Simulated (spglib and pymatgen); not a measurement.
Space group P2₁/c (No. 14); a = 10.1146 Å, b = 4.2306 Å, c = 14.2493 Å, α = γ = 90.00°, β = 124.60°

| atom | site | symmetry | x | y | z |
|---|---|---|---|---|---|
| Ba | 4e | 1 | 0.1074 | 0.4910 | 0.4022 |
| Bi | 4e | 1 | 0.6378 | 0.4952 | 0.1866 |
| Se | 2b | -1 | 0.5000 | 0.5000 | 0.5000 |
| Se | 4e | 1 | 0.2273 | 0.4966 | 0.1406 |
| O | 4e | 1 | 0.1531 | 0.9939 | 0.3139 |

Q: List all atoms of the conventional cell.

A: 18 atoms, in fractional coordinates:

| atom | x | y | z |
|---|---|---|---|
| Ba | 0.1074 | 0.0090 | 0.9022 |
| Ba | 0.1074 | 0.4910 | 0.4022 |
| Ba | 0.8926 | 0.5090 | 0.5978 |
| Ba | 0.8926 | 0.9910 | 0.0978 |
| Bi | 0.3622 | 0.5048 | 0.8134 |
| Bi | 0.3622 | 0.9952 | 0.3134 |
| Bi | 0.6378 | 0.0048 | 0.6866 |
| Bi | 0.6378 | 0.4952 | 0.1866 |
| Se | 0.5000 | 0.0000 | 0.0000 |
| Se | 0.5000 | 0.5000 | 0.5000 |
| Se | 0.2273 | 0.0034 | 0.6406 |
| Se | 0.2273 | 0.4966 | 0.1406 |
| Se | 0.7727 | 0.5034 | 0.8594 |
| Se | 0.7727 | 0.9966 | 0.3594 |
| O | 0.1531 | 0.5061 | 0.8139 |
| O | 0.1531 | 0.9939 | 0.3139 |
| O | 0.8469 | 0.0061 | 0.6861 |
| O | 0.8469 | 0.4939 | 0.1861 |

Coordinates from mp-1104988 of the Materials Project (computed, not measured). (spglib and pymatgen; tolerance 0.01 Å.)
